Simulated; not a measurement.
The molecule NaH-, multiplicity 2 (lowest of 2S+1 = 2, 4 at CCSD(T)/def2-TZVPP on PBE0 minima; our sources give no spin for the ground state, which may be another).

The constants come from a fifth-degree fit in 1/R (seven points, main isotopes). In def2 and cc sets the state is the lowest found near the PBE0 minimum, followed along R.

Correlated levels freeze the inner cores; with def2 sets outer-core shells near the valence are correlated too.

The values were computed with an electronic-structure code (Gaussian orbitals).

### Question
What bond length and harmonic frequency does r2SCAN/def2-TZVPP give?

### Answer
r_e = 2.044 Å, ω_e = 892 cm⁻¹.

### Question
What bond length and harmonic frequency does CAM-B3LYP/def2-TZVPP give?

### Answer
r_e = 2.014 Å, ω_e = 926 cm⁻¹.

### Question
What bond length and harmonic frequency does CCSD(T)/def2-QZVPP give?

### Answer
r_e = 1.998 Å, ω_e = 969 cm⁻¹.

The program is a first-principles code.
